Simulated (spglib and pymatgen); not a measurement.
```cif
data_Mn6Ni6O18
_chemical_formula_sum 'Mn6 Ni6 O18'
_space_group_name_H-M_alt 'R-3 :H'
_space_group_IT_number 148
_space_group_name_Hall '-R 3'
_cell_length_a 4.90995
_cell_length_b 4.90995
_cell_length_c 13.58101
_cell_angle_alpha 90.000
_cell_angle_beta 90.000
_cell_angle_gamma 120.000
loop_
_atom_site_label
_atom_site_type_symbol
_atom_site_symmetry_multiplicity
_atom_site_Wyckoff_symbol
_atom_site_fract_x
_atom_site_fract_y
_atom_site_fract_z
_atom_site_occupancy
Mn1 Mn 6 c 0.00000 0.00000 0.15712 1
Ni1 Ni 6 c 0.00000 0.00000 0.35272 1
O1 O 18 f 0.31564 0.01631 0.24529 1
```

State what symmetry allows for the dielectric, piezoelectric and elastic tensors.


```
Quantity                                                                                                             Result
------------------------  -------------------------------------------------------------------------------------------------
Point group                                                                                                              -3
Centre of inversion                                                                                                     yes
Chiral (Sohncke) group                                                                                                   no
Spontaneous polarisation                                                                                          forbidden
Dielectric tensor                                                                     2 independent; non-zero ε11, ε22, ε33
Piezoelectric tensor                                                                                               all zero
Elastic tensor            7 independent; non-zero C11, C12, C13, C14, C15, C22, C23, C24, C25, C33, C44, C46, C55, C56, C66
```

(Cartesian frame: a along x, b in the xy plane; Voigt indices.)

Structure: Materials Project mp-19331, relaxed with DFT. By spglib and pymatgen, symprec 0.01 Å.
